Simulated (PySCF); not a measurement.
Isomers of CH5B3. All species are isolated molecules in the gas phase. One relaxed conformer stands for each flexible species; it need not be the lowest. Strings in code marks are SMILES.

The S1–T1 gap (TDA) from two functionals at the same geometries (CAM-B3LYP-D3(BJ)/def2-TZVP), both in PySCF: PBE-D3(BJ)/def2-TZVP and CAM-B3LYP-D3(BJ)/def2-TZVP. Excitations are Tamm–Dancoff values on a coarser integration grid. The basis has no diffuse functions, so Rydberg states are missing or too high.

```tsv
species	PBE-D3(BJ)/def2-TZVP (eV)	CAM-B3LYP-D3(BJ)/def2-TZVP (eV)
`B=BBC`	-1.52	-1.91
`BB1BC1`	0.91	0.87
`BBB=C`	0.99	1.35
```

Over these rows, drawn at random from the members with no instability flagged (it was tested for open shells, ions and some series alone), PBE minus CAM-B3LYP-D3(BJ): mean +0.02 eV, from -0.36 eV to +0.39 eV.
